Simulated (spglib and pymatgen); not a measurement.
## TlPHO₃: one structure

Space group P2₁/c (No. 14); a = 5.758 Å, b = 8.447 Å, c = 8.017 Å, α = γ = 90.00°, β = 94.79°

```json
[
 {"atom": "Tl", "site": "4e", "symmetry": "1", "x": "0.0415", "y": "0.7564", "z": "0.0932"},
 {"atom": "H", "site": "4e", "symmetry": "1", "x": "0.4405", "y": "0.1458", "z": "0.1934"},
 {"atom": "P", "site": "4e", "symmetry": "1", "x": "0.4788", "y": "0.4506", "z": "0.1254"},
 {"atom": "O", "site": "4e", "symmetry": "1", "x": "0.2243", "y": "0.4671", "z": "0.1617"},
 {"atom": "O", "site": "4e", "symmetry": "1", "x": "0.5818", "y": "0.2832", "z": "0.1279"},
 {"atom": "O", "site": "4e", "symmetry": "1", "x": "0.3533", "y": "0.0552", "z": "0.2484"}
]
```

Question: List the strongest reflections for Cu Kα radiation (λ = 1.54184 Å).

Answer: Simulated powder pattern, Cu Kα, λ = 1.54184 Å (kinematic, ideal powder, no thermal factors, no anomalous dispersion; the 30 strongest lines at most, above 1 %, up to 2θ = 90°):

```
2θ (°)  I/Imax (%)             hkl
------  ----------  --------------
15.44           67           (100)
18.69           12           (110)
21.03           48           (020)
24.65           61           (012)
26.09           25        (-1 0 2)
26.20          100           (120)
28.19           59        (-1 1 2)
30.22           84           (112)
30.81           14           (022)
31.17           27           (200)
32.97           11           (210)
33.75           12  (-1 2 2)+(031)
37.02           15        (-2 0 2)
37.91           27           (220)
38.58           10        (-2 1 2)
39.14           33           (032)
41.57           18        (-1 3 2)
41.66           22           (212)
42.82           17           (040)
42.96           17        (-2 2 2)
43.05           18           (132)
45.78           16  (140)+(-2 1 3)
46.74           11           (014)
48.19           15        (-1 1 4)
48.82           10           (310)
52.13           17           (232)
53.91         10.0           (240)
54.41           11           (124)
56.08           11           (312)
62.34           12           (152)
```

Structure: Materials Project mp-1190230, relaxed with DFT. Analysis: spglib and pymatgen, 0.01 Å.
